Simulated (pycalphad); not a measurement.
An equivalent pycalphad script:

```python
from pycalphad import Database, equilibrium, calculate, variables as v
import numpy as np
db = Database('COST507.tdb')
comps = ['CU', 'Y', 'VA']
phases = ['BCC_A2', 'CU2Y_H', 'CU2Y_R', 'CU4Y', 'CU6Y', 'CU7Y2', 'CUY', 'FCC_A1', 'HCP_A3', 'LIQUID']
eq = equilibrium(db, comps, phases, {v.X('Y'): 0.583, v.T: np.arange(2000, 499, -50), v.P: 101325, v.N: 1}, output=['HM', 'SM'])
```

CALPHAD calculation (pycalphad, COST 507 light-alloy database (1999)), 1 atm. The data set is of 1999 and partly superseded. Phase fractions are per mole of atoms. Kinetics are ignored, which matters at the lower temperatures.

Results at three of the temperatures:

```
T = 1800.00 K, P = 101325 Pa, N = 1 mol of atoms
G = -143237 J/mol, H = 40766 J/mol, S = 102.22 J/(mol K)  (SER reference)
chemical potentials (J/mol): Cu -147503, Y -140187
phase             fraction      x(Cu)       x(Y)
LIQUID              1.0000     0.4170     0.5830
```

```
T = 1750.00 K, P = 101325 Pa, N = 1 mol of atoms
G = -138153 J/mol, H = 38856 J/mol, S = 101.15 J/(mol K)  (SER reference)
chemical potentials (J/mol): Cu -142930, Y -134736
phase             fraction      x(Cu)       x(Y)
LIQUID              1.0000     0.4170     0.5830
```

```
T = 650.00 K, P = 101325 Pa, N = 1 mol of atoms
G = -47400 J/mol, H = -9128 J/mol, S = 58.88 J/(mol K)  (SER reference)
chemical potentials (J/mol): Cu -67413, Y -33085
phase             fraction      x(Cu)       x(Y)
CUY                 0.8340     0.5000     0.5000
HCP_A3              0.1660   2.47e-08     1.0000
```

Changes of the phase set, refined by bisection:

| T (K) | phases above | phases below |
|---|---|---|
| 1167.0 | liquid | CUY + liquid |
| 1070.0 | CUY + liquid | CUY + hcp |

Database names, with the compositions (at.%) that they take in these runs: CUY: Cu 50 Y 50. HCP_A3 is hcp.
